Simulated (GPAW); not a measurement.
# Collinear magnetic orders of Fe2 on Pt4 111 with GPAW, part 2 of 2

Aim: find out whether Fe2 on Pt4 111 carries moments, and which collinear order costs least.

GPAW 26.7.0; PBE; plane waves with GPAW's PAW setups, scalar-relativistic.

So far. Step 2 (Order 1, typed as ferro ++): After 63 cycles the largest moment stands at 2.73 μB.

### 3. Start 2: antiferro +-

Reversing part of the moments tests the sign of the couplings between them.

File order2.py:

```python
import json
import numpy as np
from ase import Atoms
from ase.parallel import paropen, parprint
from gpaw import GPAW

atoms = Atoms(['Pt', 'Pt', 'Pt', 'Pt', 'Fe', 'Fe'],
    cell=[[2.774687, 0.0, 0.0],
         [-1.387344, 2.402949, 0.0],
         [0.0, 0.0, 22.5813]],
    scaled_positions=[[0.0, 0.0, 0.265707],
         [0.333333, 0.666667, 0.366],
         [0.666667, 0.333333, 0.466292],
         [0.0, 0.0, 0.566585],
         [0.333333, 0.666667, 0.655919],
         [0.666667, 0.333333, 0.734293]],
    pbc=True,
    magmoms=[0.0, 0.0, 0.0, 0.0, 2.6, -2.6])
atoms.calc = GPAW(mode={'name': 'pw', 'ecut': 450},
    xc='PBE',
    kpts={'size': (18, 18, 1), 'gamma': True},
    occupations={'name': 'fermi-dirac', 'width': 0.05},
    convergence={'density': 1e-05, 'energy': 1e-05},
    maxiter=250,
    mixer={'name': 'pulay', 'beta': 0.03, 'nmaxold': 8, 'weight': 100},
    symmetry={'tolerance': 1e-4},
    txt='order2.txt')
e = atoms.get_potential_energy(force_consistent=True)
res = {'free_energy': e, 'energy_sigma0': atoms.get_potential_energy(), 'fermi_energy': atoms.calc.get_fermi_level()}
res['moments'] = atoms.get_magnetic_moments().tolist()
res['total'] = atoms.get_magnetic_moment()
parprint('site moments (muB):', np.round(res['moments'], 3))
parprint(f"total moment: {res['total']:.3f} muB")
parprint(f'free energy: {e:.6f} eV')
atoms.calc.write('order2.gpw')
with paropen('results.json', 'w') as f:
    json.dump(res, f)
```

On the command line:

```console
$ OMP_NUM_THREADS=1 mpirun -n 8 gpaw python order2.py > order2.log
```

Numbers of over 12 decimals in the logs are rounded to 6 here.

Log:

```text
site moments (muB): [-0.02  -0.023  0.057  0.256  2.249 -2.49 ]
total moment: 0.001 muB
free energy: -41.632257 eV

--- order2.txt ---
Input parameters:
  mode=PW(ecut=450),
  convergence={'density': 1e-05, 'energy': 1e-05},
  kpts=MonkhorstPack(size=(18, 18, 1), gamma=True),
  maxiter=250,
  mixer=Pulay(name='pulay', nmaxold=8, beta=0.03, weight=100, sigma=0.015, g_ss=None),
  occupations=Occupations(name='fermi-dirac', width=0.05),
  symmetry=Symmetry(tolerance=0.0001),
  xc=XC(name='PBE')

Diagonalizing LCAO Hamiltonian
Converting LCAO to pw mode

           Fe

        Fe

       Pt

           Pt

        Pt

       Pt

Atoms  # Å, Bohr magnetons
|   | symbol |         x |        y |         z |    initial magnetic moments |
|---|--------|-----------|----------|-----------|-----------------------------|
| 0 |     Pt |  0.000000 | 0.000000 |  6.000009 | ( 0.0000,  0.0000,  0.0000) |
| 1 |     Pt | -0.000002 | 1.601967 |  8.264756 | ( 0.0000,  0.0000,  0.0000) |
| 2 |     Pt |  1.387345 | 0.800982 | 10.529480 | ( 0.0000,  0.0000,  0.0000) |
| 3 |     Pt |  0.000000 | 0.000000 | 12.794226 | ( 0.0000,  0.0000,  0.0000) |
| 4 |     Fe | -0.000002 | 1.601967 | 14.811504 | ( 0.0000,  0.0000,  2.6000) |
| 5 |     Fe |  1.387345 | 0.800982 | 16.581291 | ( 0.0000,  0.0000, -2.6000) |

Unit cell  # Å
| periodic |         x |        y |         z |   lengths |     angles |
|----------|-----------|----------|-----------|-----------|------------|
|      yes |  2.774687 | 0.000000 |  0.000000 |  2.774687 |  90.000000 |
|      yes | -1.387344 | 2.402949 |  0.000000 |  2.774687 |  90.000000 |
|      yes |  0.000000 | 0.000000 | 22.581300 | 22.581300 | 120.000013 |

Number of symmetries: 6

BZ-sampling:
  Number of BZ points: 324
  Number of IBZ points: 37

  Monkhorst-Pack size: [18, 18, 1]
  Monkhorst-Pack shift: [0.027778, 0.027778, 0.0]

Plane wave coefficients: 3304
Cutoff: 450.000000 eV

Spin-components: 2 (collinear spins)
Bands:           52
Projectors:      36
Spin-degeneracy: 1
Datatype:        complex128

Parallelization:
  kpt:    8
  domain: 1
  band:   1

Density:
  Valence electrons: 80.0
  Components: 2
  Grid points: [ 14  14 112]
  Charge: 0.0  # |e|

Potential:
  Grid points: [ 14  14 112]

[... setups left out ...]
Reference energy: -2070740.360270  # eV

eigensolver:
  PPCG
  Converge bands: occupied
  niter=2

density mixing:
  Pulay-Mixer
  Linear mixing parameters: 0.03
  Old densities: 8
  Fourier metric: weight=100, sigma=0.015

occupation numbers:
  Fermi-Dirac:
    width: 0.0500  # eV

poisson solver:
  ecut: 3600.000000  # eV

xc functional:
  name: PBE with 2 nearest neighbor stencil

convergence criteria:
- Maximum integral of absolute [dens]ity change: 1e-05 electrons / valence electron
- Maximum [total energy] change in last 3 cyles: 1e-05 eV / valence electron
- Maximum integral of absolute [eigenst]ate change: 4e-08 eV^2 / valence electron
maximum number of iterations: 250

SCF iterations
|iter     |      energy | eigst |  dens |  magmom |
|---------|-------------|-------|-------|---------|
|iter:   1|       0s |  -68.915319 | +0.26 |       |  +0.0000|
|iter:   2|       1s | -145.716224 | +0.72 | -0.57 |  +0.0005|
|iter:   3|       2s |  -48.932427 | -0.53 | -0.47 |  +0.0173|
|iter:   4|       3s |  -45.419054 | -1.95 | -0.96 |  +0.0101|
|iter:   5|       4s |  -45.426678 | -1.42 | -1.07 |  -0.0139|
|iter:   6|       5s |  -44.180799 | -2.98 | -0.91 |  -0.0143|
|iter:   7|       6s |  -44.371290 | -2.45 | -0.97 |  -0.0194|
|iter:   8|       7s |  -42.138646 | -1.40 | -0.98 |  -0.0206|
|iter:   9|       8s |  -42.555378 | -2.70 | -1.37 |  -0.0241|
|iter:  10|       9s |  -42.140369 | -2.61 | -1.21 |  -0.0217|
[... 48 iterations left out ...]
|iter:  59|      54s |  -41.592428c| -8.70c| -4.69 |  -0.0021|
|iter:  60|      55s |  -41.592428c| -8.78c| -4.70 |  -0.0019|
|iter:  61|      55s |  -41.592428c| -8.74c| -4.75 |  -0.0017|
|iter:  62|      56s |  -41.592428c| -8.81c| -4.78 |  -0.0013|
|iter:  63|      56s |  -41.592428c| -8.95c| -4.80 |  -0.0012|
|iter:  64|      57s |  -41.592428c| -9.23c| -4.80 |  -0.0011|
|iter:  65|      57s |  -41.592428c| -9.44c| -4.82 |  -0.0010|
|iter:  66|      58s |  -41.592430c| -8.58c| -4.85 |  -0.0004|
|iter:  67|      58s |  -41.592431c| -8.38c| -4.95 |  +0.0003|
|iter:  68|      59s |  -41.592432c| -8.60c| -5.03c|  +0.0007|

Converged in 68 steps
Energy contributions relative to reference atoms: (reference = -2070740.360270)

Energy contributions:
  Kinetic:          -7.660521
  Coulomb:           2.589724
  Zero:             -1.882563
  External:          0.000000
  Xc:              -34.599247
  Entropy:          -0.079649
  Spinorbit:         0.000000
  ----------------------------
  Free energy:     -41.632257
  Extrapolated:    -41.592432

dipole moment: (-9.409129, -16.474429, 0.124092)  # |e|*Ang

Total magnetic moment: (0.000000, 0.000000, 0.000651)

Local magnetic moments
|        x |        y |         z |
|----------|----------|-----------|
| 0.000000 | 0.000000 | -0.019948 |  # Pt   0
| 0.000000 | 0.000000 | -0.022638 |  # Pt   1
| 0.000000 | 0.000000 |  0.056728 |  # Pt   2
| 0.000000 | 0.000000 |  0.256400 |  # Pt   3
| 0.000000 | 0.000000 |  2.249405 |  # Fe   4
| 0.000000 | 0.000000 | -2.489780 |  # Fe   5

Fermi level: 4.267
Eigenvalues  # (at kpt = [-0.000, -0.000, 0.000])
| band index |      eig [eV] | occ [0-1] |      eig [eV] | occ [0-1] |
|------------|---------------|-----------|---------------|-----------|
|          0 |       -48.891 |     1.000 |       -48.708 |     1.000 |
|        ... |               |           |               |           |
|         35 |         2.634 |     1.000 |         2.578 |     1.000 |
|         36 |         2.896 |     1.000 |         2.782 |     1.000 |
|         37 |         2.896 |     1.000 |         2.782 |     1.000 |
|         38 |         3.521 |     1.000 |         3.390 |     1.000 |
|         39 |         3.521 |     1.000 |         3.390 |     1.000 |
|         40 |         4.185 |     0.838 |         3.448 |     1.000 |
|         41 |         4.185 |     0.838 |         4.128 |     0.941 |
|         42 |         4.238 |     0.639 |         4.128 |     0.941 |
|         43 |         4.377 |     0.100 |         4.462 |     0.020 |
|         44 |         4.570 |     0.002 |         4.468 |     0.018 |
|         45 |         4.570 |     0.002 |         4.468 |     0.018 |
|         46 |         5.104 |     0.000 |         5.106 |     0.000 |
|         47 |         5.301 |     0.000 |         5.243 |     0.000 |
|         48 |         5.301 |     0.000 |         5.244 |     0.000 |
|         49 |         8.896 |     0.000 |         8.882 |     0.000 |
|         50 |         9.673 |     0.000 |         9.649 |     0.000 |
|         51 |        11.512 |     0.000 |        11.468 |     0.000 |

No gap
No difference between direct/indirect transitions
```

It took 64 s on 8 MPI ranks of AMD EPYC 9B45 (Zen 5), shared host; peak memory 1.9 GiB.

Spin moment in the augmentation sphere by atom:

```tsv
atom	spin moment in the augmentation sphere (μB)
Pt1	-0.02
Pt2	-0.02
Pt3	0.06
Pt4	0.26
Fe5	2.25
Fe6	-2.49
```

Numbers from this step:

```
magnetization : 0 μB
final state   : antiferromagnetic
```

It lies 206 meV a seeded atom over the first start, and its largest moment is 2.49 μB against 2.73 μB.

### 4. Start 3: no spin polarisation

A run without seeds gives the energy of the state without moments.

nospin.py is the script of step 3 with these lines changed:

```diff
@@ -16,4 +16,3 @@
          [0.666667, 0.333333, 0.734293]],
-    pbc=True,
-    magmoms=[0.0, 0.0, 0.0, 0.0, 2.6, -2.6])
+    pbc=True)
 atoms.calc = GPAW(mode={'name': 'pw', 'ecut': 450},
@@ -26,11 +25,7 @@
     symmetry={'tolerance': 1e-4},
-    txt='order2.txt')
+    txt='nospin.txt')
 e = atoms.get_potential_energy(force_consistent=True)
 res = {'free_energy': e, 'energy_sigma0': atoms.get_potential_energy(), 'fermi_energy': atoms.calc.get_fermi_level()}
-res['moments'] = atoms.get_magnetic_moments().tolist()
-res['total'] = atoms.get_magnetic_moment()
-parprint('site moments (muB):', np.round(res['moments'], 3))
-parprint(f"total moment: {res['total']:.3f} muB")
 parprint(f'free energy: {e:.6f} eV')
-atoms.calc.write('order2.gpw')
+atoms.calc.write('nospin.gpw')
 with paropen('results.json', 'w') as f:
```

On the command line:

```console
$ OMP_NUM_THREADS=1 mpirun -n 8 gpaw python nospin.py > nospin.log
```

Log:

```text
free energy: -40.987483 eV

--- nospin.txt ---
Input parameters:
  mode=PW(ecut=450),
  convergence={'density': 1e-05, 'energy': 1e-05},
  kpts=MonkhorstPack(size=(18, 18, 1), gamma=True),
  maxiter=250,
  mixer=Pulay(name='pulay', nmaxold=8, beta=0.03, weight=100, sigma=0.015, g_ss=None),
  occupations=Occupations(name='fermi-dirac', width=0.05),
  symmetry=Symmetry(tolerance=0.0001),
  xc=XC(name='PBE')

[...]
|          0 |       -48.947 |     2.000 |
|        ... |               |           |
|         37 |         2.942 |     2.000 |
|         38 |         3.415 |     2.000 |
|         39 |         3.415 |     2.000 |
|         40 |         3.455 |     2.000 |
[...]
|         48 |         5.240 |     0.000 |
|         49 |         8.896 |     0.000 |
|         50 |         9.619 |     0.000 |
|         51 |        11.473 |     0.000 |

No gap
No difference between direct/indirect transitions

[key lines of the parts left out:]
Free energy:     -40.987483
Converged in 54 steps
dipole moment: (-9.411710, -16.479111, 0.104629)  # |e|*Ang
Fermi level: 4.150
```

It took 30 s on 8 MPI ranks; peak memory 1.7 GiB.

Read from the output:

| Property | Result |
| --- | --- |
| final state | non-magnetic (no spin polarisation) |

It lies 529 meV a seeded atom over the first start.

### 5. Energies of the orders

These are free energies at a smearing of 0.05 eV, so its entropy term is in the differences. They are divided by the number of seeded atoms, so that cells of unlike size compare.

Orders:

```tsv
start	final state	typed order kept	energy over the lowest (meV a seeded atom)	largest site moment (μB)	net moment (μB a primitive cell)	mesh matched	CPU time (s)
ferro ++	ferromagnetic	yes	0	2.731	5.803	yes	495.6
antiferro +-	antiferromagnetic	yes	206.3	2.49	6.51e-4	yes	508.3
no spin polarisation	non-magnetic	-	528.7	0	0	yes	235.8
```

### 6. Outcome

```yaml
lowest_state_found: ferromagnetic (typed ferro ++)
largest_site_moment: 2.73 μB
next_state: antiferromagnetic, 206 meV a seeded atom higher
energy_gained_by_spin_polarisation: 529 meV a seeded atom
```

What this shows: The lowest state found is ferromagnetic, reached from the start ferro ++, with moments up to 2.73 μB. The next state costs 206 meV a seeded atom. Only 3 starts are shown; other collinear patterns, canted and longer-period orders are not.

[Logs and program files are shortened in this print: banners, set-up blocks, solver, clock and traceback lines can be left out without a mark of their own.]

[Logs are printed without paths, hosts, clocks, repeated set-up lines and the standing remarks that a program may print on its own settings, such as how far it seeks lower states.]

[Hosts, paths, dates, database ids (printed as entryN), source tags and the programs' standing remarks are cut or masked in the printed files.]

[Where a cell is said to come from a database of computed structures, the database is the Materials Project.]
